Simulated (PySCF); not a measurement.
Gas-phase reaction: 3 SiH4 + 2 C3H4 (allene) ⇌ 3 (CH3)2Si + H2

Computed with PySCF and rigid-rotor harmonic-oscillator thermochemistry at 1 bar. † marks an energy on the PBE0/def2-TZVP geometry and frequencies. MP2 and CCSD(T) freeze the core. All species are closed-shell singlets. No R ln 2 is added for the mirror-image form of (CH3)2Si. (CH3)2Si: computed as isolated molecules; such fragments, hydroxides, amides, oligomers or adducts are transient or little studied in the gas. MP2 isn't extrapolated to the basis-set limit; its ΔH°(298 K) is 0.1 kJ in def2-SVP and -34.6 kJ in def2-TZVPP. CCSD(T) isn't extrapolated to the basis-set limit; its ΔH°(298 K) is 13.4 kJ in def2-SVP and -26.6 kJ in def2-TZVPP. The harmonic model lacks anharmonicity and excited electronic states, which grow with temperature; levels with a mode under 35 cm⁻¹ are left out. Internal rotation in (CH3)2Si is treated as a harmonic vibration of one conformer, which makes the entropy rough.

ΔH° and ΔS° at 298 K: BLYP/def2-TZVP† 50 kJ, -77 J/K; CCSD(T)/def2-SVP† 13 kJ, -77 J/K; HF/def2-TZVP† 80 kJ, -77 J/K; MP2/def2-SVP† 0 kJ, -77 J/K; MP2/def2-TZVPP† -35 kJ, -77 J/K.

**Question.** With the heat capacities included, give log10 K (1 bar) at 500, 600, 800, 1600, 2000 K from BLYP/def2-TZVP†, CCSD(T)/def2-SVP†, HF/def2-TZVP†, MP2/def2-SVP†, MP2/def2-TZVPP†.

**Answer.** 
```
T (K)  BLYP/def2-TZVP†  CCSD(T)/def2-SVP†  HF/def2-TZVP†  MP2/def2-SVP†  MP2/def2-TZVPP†
-----  ---------------  -----------------  -------------  -------------  ---------------
500               -9.0               -5.3          -12.3           -3.9             -0.3
600               -8.1               -4.9          -10.7           -3.8             -0.7
800               -6.8               -4.4           -8.8           -3.6             -1.3
1600              -4.8               -3.6           -5.8           -3.2             -2.0
2000              -4.4               -3.4           -5.2           -3.1             -2.2
```
